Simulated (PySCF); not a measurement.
Gas-phase reaction: SnCl2 + 5 F → SnF3 + 2 ClF

Computed with PySCF and rigid-rotor harmonic-oscillator thermochemistry at 1 bar. † marks an energy on the PBE0/def2-TZVP geometry and frequencies; other levels use their own. MP2 and CCSD(T) freeze the core. Open shells (unrestricted): F (multiplicity 2, electronic degeneracy 6), SnF3 (multiplicity 2); the rest are closed-shell singlets. Spin-orbit splitting is ignored; it lowers the true energy and changes the entropy of F. B3LYP is the form with VWN-RPA correlation. Sn: scalar-relativistic def2 core potential, no spin-orbit coupling. SnF3: computed as isolated molecules; such fragments, hydroxides, amides, oligomers or adducts are transient or little studied in the gas. MP2 isn't extrapolated to the basis-set limit; its ΔH°(298 K) is -925.7 kJ in def2-SVP and -1026.2 kJ in def2-TZVPP. CCSD(T) isn't extrapolated to the basis-set limit; its ΔH°(298 K) is -815.9 kJ in def2-SVP and -933.3 kJ in def2-TZVPP. The harmonic model lacks anharmonicity and excited electronic states, which grow with temperature; levels with a mode under 35 cm⁻¹ are left out. Soft modes under 120 cm⁻¹ make the harmonic entropy rough for SnCl2.

```
level                ΔE electronic, kJ  ΔH°(298 K), kJ  ΔS°(298 K), J/K  ΔG°(1600 K), kJ
-------------------  -----------------  --------------  ---------------  ---------------
B3LYP/def2-TZVP†                  -981            -973             -357             -381
CCSD(T)/def2-TZVPP†               -941            -933             -357             -342
MP2/def2-TZVPP†                  -1034           -1026             -357             -435
PBE/def2-SVP                     -1073           -1067             -353             -484
PBE0/def2-TZVP                    -961            -953             -357             -361
LDA/def2-TZVP†                   -1419           -1411             -357             -819
ωB97M-V/def2-TZVP†               -1003            -995             -357             -403
```
ΔH° is lowest at LDA/def2-TZVP† and highest at CCSD(T)/def2-TZVPP†. No reference value is set beside these.
